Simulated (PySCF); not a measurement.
Gas-phase reaction: CrO2F2 + F2O → CrO3 + 4 F

Method: PySCF energies (xtb for GFN2) plus ideal-gas RRHO corrections (1 bar). S°(298 K) at PBE0/def2-TZVP differs from the NASA 1993 table for CrO3 (+11 J/mol/K); whether the harmonic model or the table's entry is off was not settled. † marks an energy on the PBE0/def2-TZVP geometry and frequencies; other levels use their own. Open shells (unrestricted): F (multiplicity 2, electronic degeneracy 6); the rest are closed-shell singlets. GFN2 has no spin-polarisation term. Spin-orbit splitting is ignored; it lowers the true energy and changes the entropy of F. The harmonic model lacks anharmonicity and excited electronic states, which grow with temperature; levels with a mode under 35 cm⁻¹ are left out. Strong static correlation: CrO3.

ΔH° and ΔS° at 298 K: BLYP/def2-TZVP† 931 kJ, 371 J/K; GFN2-xTB 1116 kJ, 363 J/K; HF/def2-TZVP† 253 kJ, 371 J/K; PBE0/def2-QZVP† 847 kJ, 371 J/K; PBE0/def2-TZVP 839 kJ, 371 J/K.

Task: With the heat capacities included, give log10 K (1 bar) at 800, 1200, 1400, 1600, 2000 K from BLYP/def2-TZVP†, GFN2-xTB, HF/def2-TZVP†, PBE0/def2-QZVP†, PBE0/def2-TZVP.

Result: 
```json
[
 {"T (K)": "800", "BLYP/def2-TZVP†": "-41.1", "GFN2-xTB": "-53.7", "HF/def2-TZVP†": "3.2", "PBE0/def2-QZVP†": "-35.6", "PBE0/def2-TZVP": "-35.1"},
 {"T (K)": "1200", "BLYP/def2-TZVP†": "-20.7", "GFN2-xTB": "-29.3", "HF/def2-TZVP†": "8.8", "PBE0/def2-QZVP†": "-17.1", "PBE0/def2-TZVP": "-16.7"},
 {"T (K)": "1400", "BLYP/def2-TZVP†": "-14.9", "GFN2-xTB": "-22.3", "HF/def2-TZVP†": "10.4", "PBE0/def2-QZVP†": "-11.7", "PBE0/def2-TZVP": "-11.5"},
 {"T (K)": "1600", "BLYP/def2-TZVP†": "-10.5", "GFN2-xTB": "-17.1", "HF/def2-TZVP†": "11.6", "PBE0/def2-QZVP†": "-7.8", "PBE0/def2-TZVP": "-7.5"},
 {"T (K)": "2000", "BLYP/def2-TZVP†": "-4.4", "GFN2-xTB": "-9.7", "HF/def2-TZVP†": "13.3", "PBE0/def2-QZVP†": "-2.2", "PBE0/def2-TZVP": "-2.0"}
]
```
